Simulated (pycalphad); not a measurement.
An equivalent pycalphad script:

```python
from pycalphad import Database, equilibrium, calculate, variables as v
import numpy as np
db = Database('COST507.tdb')
comps = ['AL', 'MN', 'MG', 'VA']
phases = ['AL11MN4', 'AL12MN', 'AL4MN', 'AL6MN', 'AL8MN5_D810', 'ALMGMN_T', 'ALMG_BETA', 'ALMG_EPS', 'ALMG_GAMMA', 'BCC_A2', 'CBCC_A12', 'CUB_A13', 'FCC_A1', 'HCP_A3', 'LIQUID']
eq = equilibrium(db, comps, phases, {v.X('MN'): 0.0245, v.X('MG'): 0.0029, v.T: np.arange(1650, 349, -25), v.P: 101325, v.N: 1}, output=['HM', 'SM'])
```

All values are pycalphad results on the COST 507 light-alloy database (1999) (1 atm), not direct measurements. No gas phase is included, though pure Mg would boil below 1650 K. These are 1990s assessments: newer ones move some temperatures and phases. Phase fractions are per mole of atoms. Kinetics are ignored, which matters at the lower temperatures.

Results at three of the temperatures:

```
T = 1300.00 K, P = 101325 Pa, N = 1 mol of atoms
G = -68405 J/mol, H = 38953 J/mol, S = 82.58 J/(mol K)  (SER reference)
chemical potentials (J/mol): Al -66399, Mn -140331, Mg -133596
phase             fraction      x(Al)      x(Mn)      x(Mg)
LIQUID              1.0000     0.9726     0.0245     0.0029
```

```
T = 875.00 K, P = 101325 Pa, N = 1 mol of atoms
G = -36575 J/mol, H = 13450 J/mol, S = 57.17 J/(mol K)  (SER reference)
chemical potentials (J/mol): Al -34460, Mn -116186, Mg -73440
phase             fraction      x(Al)      x(Mn)      x(Mg)
FCC_A1              0.8524     0.9926     0.0040     0.0034
AL6MN               0.1476     0.8571     0.1429       none
```

```
T = 375.00 K, P = 101325 Pa, N = 1 mol of atoms
G = -13491 J/mol, H = -1135 J/mol, S = 32.95 J/(mol K)  (SER reference)
chemical potentials (J/mol): Al -10852, Mn -117283, Mg -21673
phase             fraction      x(Al)      x(Mn)      x(Mg)
FCC_A1              0.6815     0.9957    9.9e-09     0.0043
AL12MN              0.3185     0.9231     0.0769       none
```

Changes of the phase set, refined by bisection:

```json
[
 {"T (K)": "995.0", "phases above": "liquid", "phases below": "AL4MN + liquid"},
 {"T (K)": "977.0", "phases above": "AL4MN + liquid", "phases below": "AL6MN + liquid"},
 {"T (K)": "929.6", "phases above": "AL6MN + liquid", "phases below": "AL6MN + fcc + liquid"},
 {"T (K)": "926.5", "phases above": "AL6MN + fcc + liquid", "phases below": "AL6MN + fcc"},
 {"T (K)": "756.0", "phases above": "AL6MN + fcc", "phases below": "AL12MN + AL6MN + fcc"},
 {"T (K)": "742.5", "phases above": "AL12MN + AL6MN + fcc", "phases below": "AL12MN + fcc"}
]
```

Database names, with the compositions (at.%) that they take in these runs: AL6MN: Al 86 Mn 14; AL12MN: Al 92 Mn 8. FCC_A1 is fcc. An entry "none" or "no" means that the model of the phase leaves that element out.
